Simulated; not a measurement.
Input:

Input for the program:
```yaml
crystal:
  periodic: [false, false, false]
  atoms:
    - {symbol: Zn, position_ang: [-0.00119144, 0.02643681, -0.01894923]}
    - {symbol: F, position_ang: [0.66784104, 1.28324622, -1.04492430]}
    - {symbol: N, position_ang: [-0.54678419, -1.33182992, 1.05925181]}
    - {symbol: H, position_ang: [-1.18670939, -1.98475590, 0.62343225]}
    - {symbol: H, position_ang: [-0.96062740, -1.03475511, 1.93460067]}
basis:
  gaussian:
    orbitals: def2-SVPD
magnetization: {spin_polarized: false}
correlation: {method: ccsd_t, electrons: outside_noble_gas}
output: {forces: true}
```

Task: Which total energy does the run end on?

Result: -1933.25331 Eh (CCSD(T)/def2-SVPD). The basis has 93 functions. The run takes around 40 core-seconds (rough).
